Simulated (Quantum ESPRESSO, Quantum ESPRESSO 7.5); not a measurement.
**Al2Se2, 1 layer: a series in biaxial strain**

What law, if any, do the results for Al2Se2, 1 layer follow against biaxial strain?

Calculated with Quantum ESPRESSO 7.5; plane-wave DFT, PBE, GBRV ultrasoft pseudopotentials.

This is a report of a sequence of runs, with most program output left out.

### Step 1. Starting point

The cell holds 4 atoms: 2 Se and 2 Al. Its edges and angles: a = 3.806 Å, b = 3.806 Å, c = 19.540 Å, α = 90.0°, β = 90.0°, γ = 120.0°. It derives from Al2Se2. Vacuum lies along c.

Set-up: Cell and atoms are first relaxed; each strained cell is then held and the atoms relax in it. A periodic run with 15 Å of vacuum in the starting cell gives the vacuum levels, and bands follow along a path.

Members -2, -1, 0, 1 and 2 took the same steps and show in the table alone.

### Step 2. Relaxing cell and ions of the reference

What the set-up leaves free in this member is relaxed.

Input file ref.relax.in:

```
&control
  prefix = 'ref.relax'
  outdir = './out'
  pseudo_dir = './pseudo'
  nstep = 80
  forc_conv_thr = 0.0004
  calculation = 'vc-relax'
  etot_conv_thr = 1e-06
/
&system
  ibrav = 0
  nat = 4
  ntyp = 2
  ecutwfc = 50
  ecutrho = 250
  occupations = 'smearing'
  smearing = 'fd'
  degauss = 0.004
/
&electrons
  conv_thr = 1e-09
  mixing_beta = 0.4
  electron_maxstep = 120
  mixing_mode = 'plain'
/
&ions
/
&cell
  cell_dofree = '2Dxy'
  press_conv_thr = 0.3
/
ATOMIC_SPECIES
  Se  78.9710  se_pbe_v1.uspp.F.UPF
  Al  26.9815  al_pbe_v1.uspp.F.UPF
CELL_PARAMETERS angstrom
  3.80640000000000 0.00000000000000 0.00000000000000
  -1.90320000000000 3.29643909696509 0.00000000000000
  0.00000000000000 0.00000000000000 19.54041475188228
ATOMIC_POSITIONS crystal
  Se  0.333333333300 0.666666666700 0.383819898156
  Al  0.000000000000 0.000000000000 0.438077056431
  Al  0.000000000000 0.000000000000 0.561922943569
  Se  0.333333333300 0.666666666700 0.616180101844
K_POINTS automatic
  12 12 1 0 0 0
```

On the command line:

```bash
> OMP_NUM_THREADS=1 mpirun -n 4 pw.x -nk 4 -in ref.relax.in > ref.relax.out
```

Elapsed: 4.1 min, on 4 MPI ranks of Arm Neoverse V1, shared host; peak memory 0.84 GiB.

The steps of the relaxation:

```
step  energy less that of the first step (eV)  largest force (eV/Å)  volume (Å³)
   1                                   0.0000                0.7102       245.18
   2                                  -0.0321                0.6632       245.69
   3                                  -0.0599                0.5956       246.18
   4                                  -0.0924                0.4853       246.80
   5                                  -0.1258                0.3184       247.49
   6                                  -0.1479                0.0744       248.06
   7                                  -0.1504                0.0264       247.71
   8                                  -0.1537                0.0377       246.66
   9                                  -0.1586                0.0682       244.16
  10                                  -0.1613                0.0701       242.02
  11                                  -0.1622                0.0440       241.12
  12                                  -0.1624                0.0184       241.13
  13                                  -0.1624                0.0062       241.21
  14                                  -0.1624                0.0011       241.23
  15                                  -0.1624                0.0010       241.23
```

| cell as run | before | after | change |
| --- | --- | --- | --- |
| a (Å) | 3.806 | 3.776 | -0.8 % |
| b (Å) | 3.806 | 3.776 | -0.8 % |

The atoms that moved most (Å, along periodic axes as changes of fractional coordinates times the final cell, across vacuum about the mean position):

```csv
atom,dx,dy,dz,length
Se1,0.000,0.000,-0.187,0.187
Se4,0.000,0.000,0.187,0.187
Al2,0.000,0.000,-0.081,0.081
Al3,0.000,0.000,0.081,0.081
```

The relaxed structure:

```xyz
4
Lattice="3.7756 0.0000 0.0000 -1.8878 3.2697 0.0000 0.0000 0.0000 19.5404" Properties=species:S:1:pos:R:3
Se    0.0000    2.1798    7.3128
Al    0.0000    0.0000    8.4788
Al    0.0000    0.0000   11.0616
Se    0.0000    2.1798   12.2277
```

 The last row is no step: it is a fresh SCF in the final cell with a new plane-wave basis, +0 meV from the row before.

Read from the output:

- free energy: -1371.8760 eV
- Fermi energy: -0.7173 eV

### Step 3. Relaxation with pw.x, -4 %

Input file m0.relax.in:

```
&control
  prefix = 'm0.relax'
  outdir = './out'
  pseudo_dir = './pseudo'
  nstep = 40
  forc_conv_thr = 0.0003
  calculation = 'relax'
  tstress = .true.
/
&system
  ibrav = 0
  nat = 4
  ntyp = 2
  ecutwfc = 50
  ecutrho = 250
  occupations = 'smearing'
  smearing = 'fd'
  degauss = 0.002
/
&electrons
  conv_thr = 1e-09
  mixing_beta = 0.4
  electron_maxstep = 120
  mixing_mode = 'plain'
/
&ions
/
ATOMIC_SPECIES
  Se  78.9710  se_pbe_v1.uspp.F.UPF
  Al  26.9815  al_pbe_v1.uspp.F.UPF
CELL_PARAMETERS angstrom
  3.62453193120000 0.00000000000000 0.00000000000000
  -1.81226596512000 3.13893672864000 0.00000000000000
  0.00000000000000 0.00000000000000 19.54041475200000
ATOMIC_POSITIONS crystal
  Se  0.333333333300 0.666666666700 0.374237673200
  Al  0.000000000000 0.000000000000 0.433912124600
  Al  0.000000000000 0.000000000000 0.566087875400
  Se  0.333333333300 0.666666666700 0.625762326800
K_POINTS automatic
  12 12 1 0 0 0
```

On the command line:

```bash
> OMP_NUM_THREADS=1 mpirun -n 4 pw.x -nk 4 -in m0.relax.in > m0.relax.out
```

Wall time 1.7 min (4 MPI ranks); peak memory 0.78 GiB.

Relaxation path:

```
step  energy less that of the first step (eV)  largest force (eV/Å)
   1                                   0.0000                0.6472
   2                                  -0.0242                0.4118
   3                                  -0.0344                0.2008
   4                                  -0.0373                0.1836
   5                                  -0.0408                0.2135
   6                                  -0.0438                0.1414
   7                                  -0.0447                0.0441
   8                                  -0.0448                0.0048
```

The atoms that moved most (Å):

```
atom     dx     dy      dz  length
 Se4  0.000  0.000   0.072   0.072
 Se1  0.000  0.000  -0.072   0.072
```

The relaxation lowers the energy by 11 meV an atom.

Read from the output:

| Property | Result |
| --- | --- |
| free energy | -1371.7556 eV |
| Fermi energy | -0.445 eV |

### Step 4. SCF with pw.x, -4 %

The self-consistent run of this member.

Input file m0.scf.in:

```
&control
  prefix = 'm0.scf'
  outdir = './out'
  pseudo_dir = './pseudo'
  calculation = 'scf'
  tprnfor = .true.
/
&system
  ibrav = 0
  nat = 4
  ntyp = 2
  ecutwfc = 40
  ecutrho = 200
  occupations = 'smearing'
  smearing = 'fd'
  degauss = 0.002
  nbnd = 13
/
&electrons
  conv_thr = 1e-09
  mixing_beta = 0.4
  electron_maxstep = 120
  mixing_mode = 'plain'
/
ATOMIC_SPECIES
  Se  78.9710  se_pbe_v1.uspp.F.UPF
  Al  26.9815  al_pbe_v1.uspp.F.UPF
CELL_PARAMETERS angstrom
  3.62453193120000 0.00000000000000 0.00000000000000
  -1.81226596512000 3.13893672864000 0.00000000000000
  0.00000000000000 0.00000000000000 19.54041475200000
ATOMIC_POSITIONS crystal
  Se  0.333333333300 0.666666666700 0.370554742900
  Al  0.000000000000 0.000000000000 0.433796863300
  Al  0.000000000000 0.000000000000 0.566203136700
  Se  0.333333333300 0.666666666700 0.629445257100
K_POINTS automatic
  12 12 1 0 0 0
```

On the command line:

```bash
> OMP_NUM_THREADS=1 mpirun -n 4 pw.x -nk 4 -in m0.scf.in > m0.scf.out
```

Run time: 13 s. Hardware: 4 MPI ranks; peak memory 0.4 GiB.

This step gave:

```
free energy                          : -1371.7539 eV
Fermi energy                         : -0.4359 eV
valence top, on the run's zero       : -1.683 eV
conduction bottom, on the run's zero : 0.4021 eV
gap by band count                    : 2.085 eV
```

### Step 5. Potential by pp.x, -4 %

plot_num = 11 writes the bare and Hartree potential, from which vacuum levels or, in a crystal, the mean potential are read.

Input file m0.pot.in:

```
&inputpp
  prefix = 'm0.scf'
  outdir = './out'
  filplot = 'm0.pot.dat'
  plot_num = 11
/
```

On the command line:

```bash
> OMP_NUM_THREADS=1 mpirun -n 4 pp.x -in m0.pot.in > m0.pot.out
```

Wall time 0.93 s (4 MPI ranks); peak memory 0.09 GiB; 3.4 s of CPU time.

Numbers from this step:

- slope of the potential above: 1.02e-6 eV/Å
- upper vacuum line continued to the top atoms, over the valence top: 6.025 eV
- slope of the potential below: -5.69e-5 eV/Å
- lower vacuum line continued to the bottom atoms, over the valence top: 6.025 eV
- vacuum level at the upper face over the valence top of the mesh: 6.025 eV
- vacuum level at the lower face over the valence top of the mesh: 6.025 eV

Electrostatic potential energy of an electron; zero at the highest filled level of the SCF mesh. Table of potential energy, planar mean by z:

```
z (Å)  potential energy, planar mean (eV)
  0.0                                6.02
  0.5                                6.03
  1.0                                6.02
  1.5                                6.03
  2.0                                6.03
  2.5                                6.03
  3.0                                6.02
  3.5                                6.02
  4.0                                6.02
  4.5                                6.01
  5.0                                5.97
  5.5                                5.77
  6.0                                4.88
  6.5                               0.999
  7.0                               -9.76
  7.5                               -11.3
  8.0                               -6.41
  8.5                               -7.23
  9.0                               -2.38
  9.5                                2.53
 10.0                                2.73
 10.5                               -1.85
 11.0                               -7.09
 11.5                               -6.39
 12.0                               -10.8
 12.5                               -10.5
 13.0                               0.320
 13.5                                4.73
 14.0                                5.74
 14.5                                5.96
 15.0                                6.01
 15.5                                6.02
 16.0                                6.02
 16.5                                6.02
 17.0                                6.02
 17.5                                6.02
 18.0                                6.03
 18.5                                6.03
 19.0                                6.03
```

### Step 6. Band structure, -4 %

Bands along a path place the edges.

m0.bands.in, as its differences from the input of step 4:

```diff
@@ -1,7 +1,6 @@
 &control
-  prefix = 'm0.scf'
+  prefix = 'm0.bands'
   outdir = './out'
   pseudo_dir = './pseudo'
-  calculation = 'scf'
-  tprnfor = .true.
+  calculation = 'bands'
 /
@@ -16,6 +15,6 @@
   degauss = 0.002
-  nbnd = 13
+  nbnd = 15
 /
 &electrons
-  conv_thr = 1e-09
+  conv_thr = 1e-07
   mixing_beta = 0.4
@@ -36,3 +35,7 @@
   Se  0.333333333300 0.666666666700 0.629445257100
-K_POINTS automatic
-  12 12 1 0 0 0
+K_POINTS crystal_b
+4
+  0.0000000000 0.0000000000 0.0000000000 12
+  0.5000000000 0.0000000000 0.0000000000 12
+  0.3333333333 0.3333333333 0.0000000000 12
+  0.0000000000 0.0000000000 0.0000000000 1
```

On the command line:

```bash
> cp -r out/m0.scf.save out/m0.bands.save
> cp out/m0.scf.xml out/m0.bands.xml
> OMP_NUM_THREADS=1 mpirun -n 4 pw.x -nk 4 -in m0.bands.in > m0.bands.out
```

Run time: 25 s. Hardware: 4 MPI ranks; peak memory 0.32 GiB.

Numbers from this step:

* valence top, on the run's zero: -1.674 eV
* conduction bottom, on the run's zero: 0.4023 eV
* gap by band count: 2.076 eV

Band numbers count within the set of bands kept for display. The electronic bands at the labelled points (eV, zero at the highest filled level of the SCF mesh; v1 is the highest filled band, c1 the lowest empty one):

| point | v4 | v3 | v2 | v1 | c1 | c2 | c3 | c4 |
| --- | --- | --- | --- | --- | --- | --- | --- | --- |
| Γ | -0.12 | -0.12 | -0.07 | -0.07 | 3.61 | 4.45 | 5.50 | 5.53 |
| halfway | -2.24 | -0.87 | -0.78 | -0.01 | 3.33 | 4.41 | 5.27 | 5.47 |
| M | -1.63 | -1.43 | -1.33 | -0.88 | 2.23 | 3.53 | 3.96 | 4.46 |
| halfway | -2.50 | -2.14 | -1.48 | -0.79 | 2.44 | 3.95 | 4.57 | 5.32 |
| K | -3.51 | -1.96 | -1.36 | -0.79 | 2.09 | 4.25 | 4.40 | 5.20 |
| halfway | -2.13 | -1.62 | -1.46 | 0.00 | 3.67 | 4.77 | 4.93 | 5.83 |
| Γ | -0.12 | -0.12 | -0.07 | -0.07 | 3.61 | 4.45 | 5.50 | 5.53 |

Along this path the valence top lies between K and Γ and the conduction bottom at K.

### Step 7. Relaxation with pw.x, -3 %

Input file m1.relax.in:

```
&control
  prefix = 'm1.relax'
  outdir = './out'
  pseudo_dir = './pseudo'
  nstep = 40
  forc_conv_thr = 0.0003
  calculation = 'relax'
  tstress = .true.
/
&system
  ibrav = 0
  nat = 4
  ntyp = 2
  ecutwfc = 50
  ecutrho = 250
  occupations = 'smearing'
  smearing = 'fd'
  degauss = 0.002
/
&electrons
  conv_thr = 1e-09
  mixing_beta = 0.4
  electron_maxstep = 120
  mixing_mode = 'plain'
/
&ions
/
ATOMIC_SPECIES
  Se  78.9710  se_pbe_v1.uspp.F.UPF
  Al  26.9815  al_pbe_v1.uspp.F.UPF
CELL_PARAMETERS angstrom
  3.66228747215000 0.00000000000000 0.00000000000000
  -1.83114373559000 3.17163398623000 0.00000000000000
  0.00000000000000 0.00000000000000 19.54041475200000
ATOMIC_POSITIONS crystal
  Se  0.333333333300 0.666666666700 0.374237673200
  Al  0.000000000000 0.000000000000 0.433912124600
  Al  0.000000000000 0.000000000000 0.566087875400
  Se  0.333333333300 0.666666666700 0.625762326800
K_POINTS automatic
  12 12 1 0 0 0
```

On the command line:

```bash
> OMP_NUM_THREADS=1 mpirun -n 4 pw.x -nk 4 -in m1.relax.in > m1.relax.out
```

Run time: 1.7 min. Hardware: 4 MPI ranks; peak memory 0.79 GiB; 6.7 min of CPU time.

Step by step:

```
step  energy less that of the first step (eV)  largest force (eV/Å)
   1                                   0.0000                0.4651
   2                                  -0.0126                0.3035
   3                                  -0.0182                0.1577
   4                                  -0.0200                0.1351
   5                                  -0.0217                0.1595
   6                                  -0.0234                0.1200
   7                                  -0.0242                0.0396
   8                                  -0.0242                0.0062
```

The atoms that moved most (Å):

| atom | dx | dy | dz | length |
| --- | --- | --- | --- | --- |
| Se4 | 0.000 | 0.000 | 0.054 | 0.054 |
| Se1 | 0.000 | 0.000 | -0.054 | 0.054 |

The relaxation lowers the energy by 6 meV an atom.

This step gave:

```
free energy  : -1371.8098 eV
Fermi energy : -0.5237 eV
```

### Step 8. Ground state, -3 %

Input file m1.scf.in:

```
&control
  prefix = 'm1.scf'
  outdir = './out'
  pseudo_dir = './pseudo'
  calculation = 'scf'
  tprnfor = .true.
/
&system
  ibrav = 0
  nat = 4
  ntyp = 2
  ecutwfc = 40
  ecutrho = 200
  occupations = 'smearing'
  smearing = 'fd'
  degauss = 0.002
  nbnd = 13
/
&electrons
  conv_thr = 1e-09
  mixing_beta = 0.4
  electron_maxstep = 120
  mixing_mode = 'plain'
/
ATOMIC_SPECIES
  Se  78.9710  se_pbe_v1.uspp.F.UPF
  Al  26.9815  al_pbe_v1.uspp.F.UPF
CELL_PARAMETERS angstrom
  3.66228747215000 0.00000000000000 0.00000000000000
  -1.83114373559000 3.17163398623000 0.00000000000000
  0.00000000000000 0.00000000000000 19.54041475200000
ATOMIC_POSITIONS crystal
  Se  0.333333333300 0.666666666700 0.371454403800
  Al  0.000000000000 0.000000000000 0.433825750000
  Al  0.000000000000 0.000000000000 0.566174250000
  Se  0.333333333300 0.666666666700 0.628545596200
K_POINTS automatic
  12 12 1 0 0 0
```

On the command line:

```bash
> OMP_NUM_THREADS=1 mpirun -n 4 pw.x -nk 4 -in m1.scf.in > m1.scf.out
```

The job ended after 13 s (4 MPI ranks; peak memory 0.42 GiB).

Read from the output:

```
free energy                          : -1371.8081 eV
valence top, on the run's zero       : -1.709 eV
conduction bottom, on the run's zero : 0.3839 eV
gap by band count                    : 2.093 eV
```

### Step 9. Relaxation with pw.x, 3 %

Input file m7.relax.in:

```
&control
  prefix = 'm7.relax'
  outdir = './out'
  pseudo_dir = './pseudo'
  nstep = 40
  forc_conv_thr = 0.0003
  calculation = 'relax'
  tstress = .true.
/
&system
  ibrav = 0
  nat = 4
  ntyp = 2
  ecutwfc = 50
  ecutrho = 250
  occupations = 'smearing'
  smearing = 'fd'
  degauss = 0.002
/
&electrons
  conv_thr = 1e-09
  mixing_beta = 0.4
  electron_maxstep = 120
  mixing_mode = 'plain'
/
&ions
/
ATOMIC_SPECIES
  Se  78.9710  se_pbe_v1.uspp.F.UPF
  Al  26.9815  al_pbe_v1.uspp.F.UPF
CELL_PARAMETERS angstrom
  3.88882071785000 0.00000000000000 0.00000000000000
  -1.94441035841000 3.36781753177000 0.00000000000000
  0.00000000000000 0.00000000000000 19.54041475200000
ATOMIC_POSITIONS crystal
  Se  0.333333333300 0.666666666700 0.374237673200
  Al  0.000000000000 0.000000000000 0.433912124600
  Al  0.000000000000 0.000000000000 0.566087875400
  Se  0.333333333300 0.666666666700 0.625762326800
K_POINTS automatic
  12 12 1 0 0 0
```

On the command line:

```bash
> OMP_NUM_THREADS=1 mpirun -n 4 pw.x -nk 4 -in m7.relax.in > m7.relax.out
```

It took 2.6 min on 4 MPI ranks; peak memory 0.85 GiB.

[end of part 1 of 2]

[Logs are printed without paths, hosts, clocks, repeated set-up lines and the standing remarks that a program may print on its own settings, such as how far it seeks lower states.]

[Hosts, paths, dates, database ids (printed as entryN), source tags and the programs' standing remarks are cut or masked in the printed files.]

[Maps of the electrostatic potential energy from the unnamed code leave out the sawtooth potential of an applied field or a dipole correction, so their vacuum need not be flat; planar profiles and work functions include it.]
